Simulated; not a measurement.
Reaction (SMILES): CC(C)(C)[SiH3] [tert-butylsilane] + 3 C (CH4) -> 3 CC (C2H6) [ethane] + C[SiH3] [methylsilane]
Each molecule is optimised on its own at B3LYP-D3(BJ)/def2-TZVP.

Property: bond separation energy (electronic energy difference), in eV. Correlated levels leave the core frozen unless marked. Spin-orbit coupling is left out. Non-relativistic. Basis-set limits of correlation are two-point, X^-3; Hartree-Fock from the larger set. The bracket is a focal-point correction in the basis named.

| level | program | bond separation energy (eV) |
|---|---|---|
| SVWN5/def2-TZVPD | unnamed code | 0.22 |
| B3LYP/def2-TZVPD | unnamed code | -0.08 |
| r2SCAN0/def2-TZVPD | unnamed code | 0.08 |
| MP2/aug-cc-pV(T+d)Z | unnamed code | 0.29 |
| SCS-MP2/6-31G* | unnamed code | 0.15 |

### Question
What does RI-MP2/CBS(cc-pV(T+d)Z,cc-pV(Q+d)Z)+[CCSD(T)-MP2]/cc-pV(T+d)Z give?

### Answer
0.18 eV, so SCS-MP2/6-31G* differs from it by -0.03 eV.
